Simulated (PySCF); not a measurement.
Job for PySCF: R-B3LYP/3-21G on C3H6O (SMILES CCC=O), a point of a torsion scan.

```python
from pyscf import gto, scf, dft, mp
from pyscf.data.elements import chemcore

mol = gto.M(
    atom='''
    C    -1.16211993   -0.24841541    0.06553710
    C     0.12158759    0.55340483   -0.09624783
    C     1.35470988   -0.29301913    0.02867459
    O     1.37953586   -1.47261468    0.23278889
    H    -1.18441769   -0.72571492    1.04184799
    H    -2.03189016    0.39613520   -0.03160117
    H    -1.21435395   -1.02702933   -0.69103525
    H     0.15681961    1.04386102   -1.07337019
    H     0.18743304    1.34408886    0.65673681
    H     2.29418837    0.28695041   -0.08866188
    ''',
    basis='3-21g',
    charge=0, spin=0, verbose=3, max_memory=1800)
mf = dft.RKS(mol, xc='b3lyp')
mf.conv_tol = 1e-8
mf.max_cycle = 100
mf.kernel()
if not mf.converged:
    mf = mf.newton().run(mf.mo_coeff, mf.mo_occ)
```

Program output:

```
converged SCF energy = -192.080774488118
```

The calculation finished and met its thresholds.

Cost: about 2.3 core-seconds (a rough figure).
